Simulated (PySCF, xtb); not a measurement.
NaH, SMILES [NaH].

Harmonic wavenumbers (cm⁻¹) from GFN2-xTB run with xtb at its own minimum, in rising order: 1356.

Q: What does PBE0-D3(BJ)/def2-TZVPD (PySCF) give at its own minimum? (The exact figures need the calculation; the answer reports its results.)

A: 1171. Paired by order, the mean absolute difference is 185 cm⁻¹ and the zero-point energies are 1.9 and 1.7 kcal/mol.
